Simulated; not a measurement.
Isomers of C2H8BN, B3LYP-D3(BJ)/def2-TZVP minima from an xTB search, which can miss the lowest.
Isomer 1, SMILES CB(C)N (charge 0, multiplicity 1):
```xyz
12

C      1.302     0.731    -0.368
B      0.020    -0.185    -0.238
C     -1.427     0.418    -0.439
N      0.169    -1.545     0.058
H      2.246     0.203    -0.209
H      1.259     1.558     0.347
H      1.345     1.197    -1.358
H     -1.610     1.230     0.273
H     -1.524     0.867    -1.432
H     -2.234    -0.311    -0.324
H      1.063    -1.985     0.197
H     -0.609    -2.177     0.153
```
Isomer 2, SMILES CCBN (charge 0, multiplicity 1, Z-matrix in Å and degrees):
```
C
H 1 1.0977
H 1 1.0977 2 103.79
C 1 1.5310 2 109.88 3 -117.46
H 4 1.0918 1 112.04 2 56.80
H 4 1.0934 5 107.11 1 -122.47
H 4 1.0934 5 107.11 6 -115.07
B 1 1.5745 2 107.68 3 113.98
N 8 1.3936 1 122.25 2 124.32
H 9 1.0058 8 123.21 1 180.00
H 9 1.0075 10 113.48 8 -180.00
H 8 1.1976 9 117.26 10 0.00
```

Correlated levels freeze the cores. MP2 and its Hartree–Fock in cc-pVQZ are density fitted.

The values were computed with an electronic-structure code (Gaussian orbitals). Values without a source in brackets are computed.

The energy of isomer 2 above isomer 1 is E(isomer 2) − E(isomer 1). Total energies (hartree):

```json
[
 {"level": "HF/cc-pVTZ", "isomer 2": "-159.6348354", "isomer 1": "-159.6532507"},
 {"level": "MP2/cc-pVTZ", "isomer 2": "-160.3115931", "isomer 1": "-160.3311498"},
 {"level": "HF/cc-pVQZ", "isomer 2": "-159.6457807", "isomer 1": "-159.6642037"},
 {"level": "MP2/cc-pVQZ", "isomer 2": "-160.3655757", "isomer 1": "-160.3852963"},
 {"level": "CCSD(T)/cc-pVTZ", "isomer 2": "-160.3819462", "isomer 1": "-160.4009989"}
]
```

Question: Work out the energy of isomer 2 above isomer 1 at the basis-set limit: extrapolate the MP2 correlation part as X⁻³, take Hartree–Fock from the larger set, and add the CCSD(T) − MP2 difference of cc-pVTZ.

Answer: 
1. Differences (1 hartree = 627.509 kcal/mol): HF/cc-pVTZ 11.556; MP2/cc-pVTZ 12.272; HF/cc-pVQZ 11.561; MP2/cc-pVQZ 12.375; CCSD(T)/cc-pVTZ 11.956.
2. Correlation parts, MP2 less HF: 0.716 in cc-pVTZ (X = 3), 0.814 in cc-pVQZ (X = 4).
3. Limit (4³·(0.814) − 3³·(0.716))/(4³ − 3³) = 0.886; with HF/cc-pVQZ it gives 12.446.
4. CCSD(T) less MP2 in cc-pVTZ: -0.316.
Result: 12.13 kcal/mol, against 12.27 at MP2/cc-pVTZ. It is an estimate of this method's limit, not of the exact value.

The program is a first-principles code.
